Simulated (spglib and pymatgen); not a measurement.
# Zr$_{3}$InF$_{15}$: a form to analyse

Space group R-3c, hexagonal axes (No. 167); a = 12.1260 Å, b = 12.1260 Å, c = 11.1294 Å, α = 90.00°, β = 90.00°, γ = 120.00°

```json
[
 {"atom": "Zr", "site": "18e", "symmetry": ".2", "x": "0.5698", "y": "0.5698", "z": "0.2500"},
 {"atom": "In", "site": "6a", "symmetry": "32", "x": "0.0000", "y": "0.0000", "z": "0.2500"},
 {"atom": "F", "site": "18e", "symmetry": ".2", "x": "0.2878", "y": "0.2878", "z": "0.2500"},
 {"atom": "F", "site": "36f", "symmetry": "1", "x": "0.0762", "y": "0.1592", "z": "0.1385"},
 {"atom": "F", "site": "36f", "symmetry": "1", "x": "0.2828", "y": "0.1917", "z": "0.0433"}
]
```

Primitive lattice vectors (Å):
```
 6.0630   3.5005   3.7098
-6.0630   3.5005   3.7098
 0.0000  -7.0010   3.7098
```

Task: Give the reciprocal lattice vectors (with 2π) and the volume of the Brillouin zone.

Result: rows in 1/Å:
```
 0.5182   0.2992   0.5646
-0.5182   0.2992   0.5646
 0.0000  -0.5983   0.5646
```

Zone volume 0.5251 Å⁻³.

Task: Reduce the Γ-centred 4×4×4 Monkhorst–Pack mesh by symmetry and time reversal: how many points are left?

Result: 13 of 64.

Structure: Materials Project mp-34291, relaxed with DFT. Worked out with spglib and pymatgen to 0.01 Å.
